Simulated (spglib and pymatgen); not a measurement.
Li3SbS3 in Pna2₁

Space group Pna2₁ (No. 33); a = 7.962 Å, b = 6.787 Å, c = 10.105 Å, α = β = γ = 90.00°

| atom | site | symmetry | x | y | z |
|---|---|---|---|---|---|
| Li | 4a | 1 | 0.4420 | 0.4581 | 0.2254 |
| Li | 4a | 1 | 0.0890 | 0.6546 | 0.1822 |
| Li | 4a | 1 | 0.2579 | 0.1260 | 0.3847 |
| Sb | 4a | 1 | 0.2348 | 0.6060 | 0.4999 |
| S | 4a | 1 | 0.1620 | 0.3049 | 0.1838 |
| S | 4a | 1 | 0.4643 | 0.3636 | 0.4917 |
| S | 4a | 1 | 0.1781 | 0.2974 | 0.8066 |

Decompose the zone-centre vibrations into irreducible representations and say which are IR or Raman active.

Point group mm2, 28 atoms in the primitive cell, 84 modes. Γ = 21A1 + 21A2 + 21B1 + 21B2. Acoustic: A1 + B1 + B2. IR active: 20A1 + 20B1 + 20B2. Raman active: 20A1 + 21A2 + 20B1 + 20B2. Silent: none. (Labels as in phonopy's character tables, standard setting.)…

Which tensor components does the point group allow?


```
Property                                                                                Value
------------------------  -------------------------------------------------------------------
Point group                                                                               mm2
Centre of inversion                                                                        no
Chiral (Sohncke) group                                                                     no
Spontaneous polarisation                                                allowed, components z
Dielectric tensor                                       3 independent; non-zero ε11, ε22, ε33
Piezoelectric tensor                          5 independent; non-zero d15, d24, d31, d32, d33
Elastic tensor            9 independent; non-zero C11, C12, C13, C22, C23, C33, C44, C55, C66
```

(Cartesian frame: a along x, b in the xy plane; Voigt indices.)

Coordinates from mp-1194339 of the Materials Project (computed, not measured). Worked out with spglib and pymatgen to 0.01 Å.
